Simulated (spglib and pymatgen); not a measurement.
# SbI₃ in R-3

Space group R-3, hexagonal axes (No. 148); a = b = 7.550 Å, c = 21.389 Å, α = β = 90.00°, γ = 120.00°

| atom | site | symmetry | x | y | z |
|---|---|---|---|---|---|
| Sb | 6c | 3. | 0.0000 | 0.0000 | 0.1676 |
| I | 18f | 1 | 0.3370 | 0.0137 | 0.0838 |

List all atoms of the conventional cell.

24 atoms, in fractional coordinates:

```csv
atom,x,y,z
Sb,0.0000,0.0000,0.1676
Sb,0.0000,0.0000,0.8324
Sb,0.3333,0.6667,0.4991
Sb,0.3333,0.6667,0.8343
Sb,0.6667,0.3333,0.1657
Sb,0.6667,0.3333,0.5009
I,0.0037,0.3470,0.4171
I,0.0100,0.3297,0.7505
I,0.0137,0.6767,0.9162
I,0.3196,0.9900,0.7505
I,0.3233,0.3370,0.9162
I,0.3297,0.3196,0.2495
I,0.3370,0.0137,0.0838
I,0.3434,0.9963,0.4171
I,0.3470,0.3434,0.5829
I,0.6530,0.6566,0.4171
I,0.6566,0.0037,0.5829
I,0.6630,0.9863,0.9162
I,0.6703,0.6804,0.7505
I,0.6767,0.6630,0.0838
I,0.6804,0.0100,0.2495
I,0.9863,0.3233,0.0838
I,0.9900,0.6703,0.2495
I,0.9963,0.6530,0.5829
```

Structure: Materials Project mp-23281, relaxed with DFT. (spglib and pymatgen; tolerance 0.01 Å.)
